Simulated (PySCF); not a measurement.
Gas-phase reaction: 2 C3H4 (allene) + H2 = 2 C3H5 (allyl)

Energies from PySCF, thermal terms from the rigid-rotor harmonic-oscillator model, ideal gas at 1 bar. Table values come from the NASA 1993 polynomials. S°(298 K) at PBE0/def2-TZVP differs from the NASA 1993 table for C3H5 (allyl) (-17 J/mol/K); whether the harmonic model or the table's entry is off was not settled. † marks an energy on the PBE0/def2-TZVP geometry and frequencies; other levels use their own. CCSD(T) freezes the core. Open shells (unrestricted): C3H5 (allyl) (multiplicity 2); the rest are closed-shell singlets. B3LYP is the form with VWN-RPA correlation. CCSD(T) isn't extrapolated to the basis-set limit; its ΔH°(298 K) is -59.7 kJ in def2-SVP and -44.2 kJ in def2-TZVPP. The harmonic model lacks anharmonicity and excited electronic states, which grow with temperature; levels with a mode under 35 cm⁻¹ are left out. The table's entry may be an old estimate for C3H5 (allyl) (not checked at source). Warning, spin contamination: C3H5 (allyl) (CCSD(T)/def2-TZVPP†).

log10 K (1 bar standard state):

```csv
T (K),table,B3LYP/def2-TZVP†,CCSD(T)/def2-TZVPP†,PBE/def2-SVP
500,0.9,-0.9,-0.7,0.4
800,-1.0,-2.7,-2.6,-1.9
1000,-1.6,-3.3,-3.2,-2.7
2000,-2.9,-4.4,-4.4,-4.2
2500,-3.2,-4.6,-4.6,-4.4
```
Ten kJ in ΔG° is worth 1.04 decades in K at 500 K and 0.21 at 2500 K.
